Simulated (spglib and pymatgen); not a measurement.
# BaCeEuHfO6 in Pnnn

```cif
data_Ba4Ce4Eu4Hf4O24
_chemical_formula_sum 'Ba4 Ce4 Eu4 Hf4 O24'
_space_group_name_H-M_alt 'Pnnn :1'
_space_group_IT_number 48
_space_group_name_Hall 'P 2 2 -1n'
_cell_length_a 8.58413
_cell_length_b 8.59773
_cell_length_c 8.61308
_cell_angle_alpha 90.000
_cell_angle_beta 90.000
_cell_angle_gamma 90.000
loop_
_space_group_symop_operation_xyz
  'x, y, z'
  '-x, -y, z'
  'x, -y, -z'
  '-x, y, -z'
  '-x+1/2, -y+1/2, -z+1/2'
  'x+1/2, y+1/2, -z+1/2'
  '-x+1/2, y+1/2, z+1/2'
  'x+1/2, -y+1/2, z+1/2'
loop_
_atom_site_label
_atom_site_type_symbol
_atom_site_symmetry_multiplicity
_atom_site_Wyckoff_symbol
_atom_site_fract_x
_atom_site_fract_y
_atom_site_fract_z
_atom_site_occupancy
Ba1 Ba 2 a 0.00000 0.00000 0.00000 1
Ba2 Ba 2 b 0.50000 0.00000 0.00000 1
Ce1 Ce 4 f 0.75000 0.75000 0.75000 1
Eu1 Eu 2 d 0.00000 0.50000 0.00000 1
Eu2 Eu 2 c 0.00000 0.00000 0.50000 1
Hf1 Hf 4 e 0.25000 0.25000 0.25000 1
O1 O 8 m 0.28010 0.01270 0.21340 1
O2 O 8 m 0.19970 0.29000 0.01350 1
O3 O 8 m 0.01330 0.20200 0.29320 1
```

Problem. Decompose the zone-centre vibrations into irreducible representations and say which are IR or Raman active.

Solution. Point group mmm, 40 atoms in the primitive cell, 120 modes. Γ = 9Ag + 13B1g + 13B2g + 13B3g + 15Au + 19B1u + 19B2u + 19B3u. Acoustic: B1u + B2u + B3u. IR active: 18B1u + 18B2u + 18B3u. Raman active: 9Ag + 13B1g + 13B2g + 13B3g. Silent: 15Au. (Labels as in phonopy's character tables, standard setting.)

The structure is the DFT-relaxed one (GGA, GGA+U or r2SCAN) of Materials Project entry mp-1516655. Analysis: spglib and pymatgen, 0.01 Å.
